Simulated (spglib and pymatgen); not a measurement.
# Sr3Co(CN)3: one structure

```cif
data_C6Co2N6Sr6
_chemical_formula_sum 'Sr6 Co2 C6 N6'
_space_group_name_H-M_alt 'P63/m'
_space_group_IT_number 176
_space_group_name_Hall '-P 6c'
_cell_length_a 8.71568
_cell_length_b 8.71568
_cell_length_c 5.43335
_cell_angle_alpha 90.000
_cell_angle_beta 90.000
_cell_angle_gamma 120.000
loop_
_atom_site_label
_atom_site_type_symbol
_atom_site_symmetry_multiplicity
_atom_site_Wyckoff_symbol
_atom_site_fract_x
_atom_site_fract_y
_atom_site_fract_z
_atom_site_occupancy
Sr1 Sr 6 h 0.37285 0.30745 0.25000 1
Co1 Co 2 c 0.33333 0.66667 0.25000 1
C1 C 6 h 0.14849 0.45141 0.25000 1
N1 N 6 h 0.02312 0.29559 0.25000 1
```

Question: List the strongest reflections for neutron radiation (λ = 1.5401 Å).

Answer: Simulated powder pattern, neutron, λ = 1.5401 Å (kinematic, ideal powder, no thermal factors, coherent scattering alone; the 30 strongest lines at most, above 1 %, up to 2θ = 90°):

```json
[
 {"2θ (°)": "20.11", "d (Å)": "4.410", "I/Imax (%)": "25", "hkl": "(1 0 -1 1)"},
 {"2θ (°)": "20.36", "d (Å)": "4.358", "I/Imax (%)": "62", "hkl": "(1 1 -2 0)"},
 {"2θ (°)": "23.55", "d (Å)": "3.774", "I/Imax (%)": "15", "hkl": "(2 0 -2 0)"},
 {"2θ (°)": "26.18", "d (Å)": "3.399", "I/Imax (%)": "35", "hkl": "(1 1 -2 1)"},
 {"2θ (°)": "31.32", "d (Å)": "2.853", "I/Imax (%)": "87", "hkl": "(1 2 -3 0)+(2 1 -3 0)"},
 {"2θ (°)": "32.93", "d (Å)": "2.717", "I/Imax (%)": "100", "hkl": "(0002)"},
 {"2θ (°)": "35.50", "d (Å)": "2.526", "I/Imax (%)": "16", "hkl": "(2 1 -3 1)+(1 2 -3 1)"},
 {"2θ (°)": "35.64", "d (Å)": "2.516", "I/Imax (%)": "48", "hkl": "(3 0 -3 0)"},
 {"2θ (°)": "39.03", "d (Å)": "2.305", "I/Imax (%)": "36", "hkl": "(1 1 -2 2)"},
 {"2θ (°)": "41.39", "d (Å)": "2.179", "I/Imax (%)": "16", "hkl": "(2 2 -4 0)"},
 {"2θ (°)": "46.08", "d (Å)": "1.967", "I/Imax (%)": "87", "hkl": "(1 2 -3 2)+(2 1 -3 2)"},
 {"2θ (°)": "46.43", "d (Å)": "1.953", "I/Imax (%)": "15", "hkl": "(1 3 -4 1)+(3 1 -4 1)"},
 {"2θ (°)": "49.31", "d (Å)": "1.846", "I/Imax (%)": "54", "hkl": "(3 0 -3 2)"},
 {"2θ (°)": "53.88", "d (Å)": "1.700", "I/Imax (%)": "20", "hkl": "(2 2 -4 2)"},
 {"2θ (°)": "55.34", "d (Å)": "1.658", "I/Imax (%)": "14", "hkl": "(1 3 -4 2)+(3 1 -4 2)"},
 {"2θ (°)": "55.65", "d (Å)": "1.650", "I/Imax (%)": "27", "hkl": "(2 3 -5 1)+(3 2 -5 1)"},
 {"2θ (°)": "63.65", "d (Å)": "1.460", "I/Imax (%)": "14", "hkl": "(2 3 -5 2)+(3 2 -5 2)"},
 {"2θ (°)": "67.85", "d (Å)": "1.380", "I/Imax (%)": "17", "hkl": "(2 4 -6 1)+(4 2 -6 1)"},
 {"2θ (°)": "69.07", "d (Å)": "1.358", "I/Imax (%)": "29", "hkl": "(0004)"},
 {"2θ (°)": "69.23", "d (Å)": "1.356", "I/Imax (%)": "14", "hkl": "(5 1 -6 0)+(1 5 -6 0)"},
 {"2θ (°)": "71.40", "d (Å)": "1.320", "I/Imax (%)": "16", "hkl": "(5 0 -5 2)"},
 {"2θ (°)": "71.67", "d (Å)": "1.315", "I/Imax (%)": "89", "hkl": "(5 1 -6 1)+(1 5 -6 1)"},
 {"2θ (°)": "72.86", "d (Å)": "1.297", "I/Imax (%)": "13", "hkl": "(1 1 -2 4)"},
 {"2θ (°)": "75.94", "d (Å)": "1.252", "I/Imax (%)": "18", "hkl": "(2 3 -5 3)+(3 2 -5 3)"},
 {"2θ (°)": "76.71", "d (Å)": "1.241", "I/Imax (%)": "14", "hkl": "(4 3 -7 0)+(3 4 -7 0)"},
 {"2θ (°)": "77.79", "d (Å)": "1.226", "I/Imax (%)": "40", "hkl": "(1 2 -3 4)+(2 1 -3 4)"},
 {"2θ (°)": "78.81", "d (Å)": "1.213", "I/Imax (%)": "23", "hkl": "(5 1 -6 2)+(1 5 -6 2)"},
 {"2θ (°)": "79.07", "d (Å)": "1.210", "I/Imax (%)": "31", "hkl": "(3 4 -7 1)+(4 3 -7 1)"},
 {"2θ (°)": "80.22", "d (Å)": "1.195", "I/Imax (%)": "27", "hkl": "(3 0 -3 4)"},
 {"2θ (°)": "86.04", "d (Å)": "1.129", "I/Imax (%)": "25", "hkl": "(4 3 -7 2)+(3 4 -7 2)"}
]
```

Coordinates from mp-862670 of the Materials Project (computed, not measured). (spglib and pymatgen; tolerance 0.01 Å.)
